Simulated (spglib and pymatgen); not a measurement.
Simulated powder pattern, Fe Kα, λ = 1.93735 Å (kinematic, ideal powder, no thermal factors, no anomalous dispersion; the 14 strongest lines at most, above 1 %, up to 2θ = 90°):

| 2θ (°) | I/Imax (%) |
|---|---|
| 26.26 | 7.5 |
| 37.47 | 100 |
| 54.03 | 27 |
| 61.05 | 3.3 |
| 67.61 | 40 |
| 79.95 | 18 |
| 85.90 | 1.8 |

Problem. Pick the candidate that matches the pattern.
(A) Ba2TaBiO6, R-3, hexagonal axes (No. 148), a = b = 6.1513 Å, c = 14.8687 Å, α = β = 90.00°, γ = 120.00°
(B) Ba2LaTaO6, R-3, hexagonal axes (No. 148), a = b = 6.2004 Å, c = 14.9501 Å, α = β = 90.00°, γ = 120.00°
(C) Ba2TaTlO6, Fm-3m (No. 225), a = b = c = 8.5297 Å, α = β = γ = 90.00°
(D) Ba2TaBiO6, Fm-3m (No. 225), a = b = c = 8.6870 Å, α = β = γ = 90.00°

Solution. C, Ba2TaTlO6, Fm-3m (No. 225), a = b = c = 8.5297 Å, α = β = γ = 90.00°

Other candidates: Ba2TaBiO6, DFT-relaxed, Materials Project mp-23092; Ba2TaBiO6, DFT-relaxed, Materials Project mp-552200; Ba2LaTaO6, DFT-relaxed, Materials Project mp-13056.

Coordinates from mp-1205650 of the Materials Project (computed, not measured). (spglib and pymatgen; tolerance 0.01 Å.)
